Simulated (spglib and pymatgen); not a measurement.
Total pair distribution g(r) of the ideal crystal, all pairs weighted alike, broadened by a Gaussian of σ = 0.08 Å:

| r (Å) | g(r) |
|---|---|
| 2.4 | 0.00 |
| 2.5 | 0.01 |
| 2.6 | 0.27 |
| 2.7 | 2.92 |
| 2.8 | 6.67 |
| 2.9 | 3.27 |
| 3.0 | 0.87 |
| 3.1 | 0.90 |
| 3.2 | 0.31 |
| 3.3 | 0.02 |
| 3.4 | 0.00 |
| 3.5 | 0.00 |
| 3.6 | 0.01 |
| 3.7 | 0.17 |
| 3.8 | 1.18 |
| 3.9 | 2.08 |
| 4.0 | 2.90 |
| 4.1 | 2.84 |
| 4.2 | 0.69 |
| 4.3 | 0.04 |
| 4.4 | 0.00 |
| 4.5 | 0.00 |
| 4.6 | 0.00 |
| 4.7 | 0.03 |
| 4.8 | 0.51 |
| 4.9 | 2.04 |
| 5.0 | 2.63 |
| 5.1 | 3.38 |
| 5.2 | 2.84 |
| 5.3 | 0.79 |
| 5.4 | 0.08 |
| 5.5 | 0.31 |
| 5.6 | 0.82 |
| 5.7 | 0.46 |
| 5.8 | 0.05 |
| 5.9 | 0.00 |
| 6.0 | 0.05 |

### Question
Pick the candidate that matches the pair distribution.
A. Ti2Sb, I4/mmm (No. 139), a = b = 3.9207 Å, c = 14.7365 Å, α = β = γ = 90.00°
B. TiSb, P6₃/mmc (No. 194), a = b = 4.0630 Å, c = 6.1705 Å, α = β = 90.00°, γ = 120.00°
C. TiB2, P6/mmm (No. 191), a = b = 3.0259 Å, c = 3.2288 Å, α = β = 90.00°, γ = 120.00°
D. TiSb2, I4/mcm (No. 140), a = b = 6.7029 Å, c = 5.7960 Å, α = β = γ = 90.00°

### Answer
B, TiSb, P6₃/mmc (No. 194), a = b = 4.0630 Å, c = 6.1705 Å, α = β = 90.00°, γ = 120.00°

Other candidates: TiB2, DFT-relaxed, Materials Project mp-1145; TiSb2, DFT-relaxed, Materials Project mp-568; Ti2Sb, DFT-relaxed, Materials Project mp-1206780.

Coordinates from mp-2187 of the Materials Project (computed, not measured). (spglib and pymatgen; tolerance 0.01 Å.)
